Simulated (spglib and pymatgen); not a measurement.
Simulated powder pattern, Cu Kα1, λ = 1.54056 Å (kinematic, ideal powder, no thermal factors, no anomalous dispersion; the 14 strongest lines at most, above 1 %, up to 2θ = 90°):

| 2θ (°) | I/Imax (%) |
|---|---|
| 33.76 | 22 |
| 39.06 | 20 |
| 43.73 | 100 |
| 44.06 | 90 |
| 47.95 | 25 |
| 48.42 | 49 |
| 48.57 | 27 |
| 60.46 | 7.5 |
| 67.40 | 9.3 |
| 76.78 | 17 |
| 77.37 | 16 |
| 77.72 | 16 |
| 77.84 | 14 |
| 83.92 | 14 |

### Question
To which candidate does the pattern belong?
A) Ba(CoGe)2, I4/mmm (No. 139), a = b = 3.9887 Å, c = 12.3986 Å, α = β = γ = 90.00°
B) GaGePt6, I-42m (No. 121), a = b = 5.5211 Å, c = 7.9523 Å, α = β = γ = 90.00°
C) NdCoGe3, I4mm (No. 107), a = b = 4.2915 Å, c = 9.8177 Å, α = β = γ = 90.00°
D) GaCo4Ge3, R3, hexagonal axes (No. 146), a = b = 6.4878 Å, c = 8.0544 Å, α = β = 90.00°, γ = 120.00°

### Answer
D, GaCo4Ge3, R3, hexagonal axes (No. 146), a = b = 6.4878 Å, c = 8.0544 Å, α = β = 90.00°, γ = 120.00°

Other candidates: GaGePt6, DFT-relaxed, Materials Project mp-1224823; NdCoGe3, DFT-relaxed, Materials Project mp-14625; Ba(CoGe)2, DFT-relaxed, Materials Project mp-1070253.

Coordinates from mp-1224863 of the Materials Project (computed, not measured). Worked out with spglib and pymatgen to 0.01 Å.
